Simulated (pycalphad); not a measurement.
An equivalent pycalphad script:

```python
from pycalphad import Database, equilibrium, calculate, variables as v
import numpy as np
db = Database('COST507.tdb')
comps = ['TI', 'MN', 'FE', 'VA']
phases = ['ALPHA_TIMN', 'BCC_A2', 'BETA_TIMN', 'CBCC_A12', 'CUB_A13', 'FCC_A1', 'FETI', 'HCP_A3', 'LAVES_C14', 'LIQUID', 'MN3TI', 'MN4TI']
eq = equilibrium(db, comps, phases, {v.X('MN'): 0.1173, v.X('FE'): 0.0833, v.T: np.arange(2150, 499, -50), v.P: 101325, v.N: 1}, output=['HM', 'SM'])
```

Computed with pycalphad from the COST 507 light-alloy database (1999), at 1 atm. These are 1990s assessments: newer ones move some temperatures and phases. The system is extrapolated from its subsystems; higher-order compounds may be missing. Phase fractions are per mole of atoms. Kinetics are ignored, which matters at the lower temperatures.

Results at three of the temperatures:

```
T = 2050.00 K, P = 101325 Pa, N = 1 mol of atoms
G = -146291 J/mol, H = 70082 J/mol, S = 105.55 J/(mol K)  (SER reference)
chemical potentials (J/mol): Ti -135394, Mn -174584, Fe -211027
phase             fraction      x(Ti)      x(Mn)      x(Fe)
LIQUID              1.0000     0.7994     0.1173     0.0833
```

```
T = 2000.00 K, P = 101325 Pa, N = 1 mol of atoms
G = -141042 J/mol, H = 67758 J/mol, S = 104.40 J/(mol K)  (SER reference)
chemical potentials (J/mol): Ti -130332, Mn -168715, Fe -204859
phase             fraction      x(Ti)      x(Mn)      x(Fe)
LIQUID              1.0000     0.7994     0.1173     0.0833
```

```
T = 600.00 K, P = 101325 Pa, N = 1 mol of atoms
G = -26907 J/mol, H = 3899 J/mol, S = 51.34 J/(mol K)  (SER reference)
chemical potentials (J/mol): Ti -21559, Mn -38476, Fe -61949
phase             fraction      x(Ti)      x(Mn)      x(Fe)
HCP_A3              0.6823     0.9996   0.000344    1.6e-05
LAVES_C14           0.3177     0.3693     0.3685     0.2622
```

Changes of the phase set, refined by bisection:

| T (°C) | phases above | phases below |
|---|---|---|
| 1335.8 | LIQUID | BCC_A2 + LIQUID |
| 1182.5 | BCC_A2 + LIQUID | BCC_A2 |
| 660.8 | BCC_A2 | BCC_A2 + LAVES_C14 |
| 505.2 | BCC_A2 + LAVES_C14 | BCC_A2 + HCP_A3 + LAVES_C14 |
| 504.7 | BCC_A2 + HCP_A3 + LAVES_C14 | HCP_A3 + LAVES_C14 |
| 312.2 | HCP_A3 + LAVES_C14 | FETI + HCP_A3 + LAVES_C14 |

Database names, with the compositions (at.%) that they take in these runs: LAVES_C14: Ti 35-42 Mn 35-40 Fe 22-26; FETI: Ti 50 Fe 50. BCC_A2 is bcc; HCP_A3 is hcp.
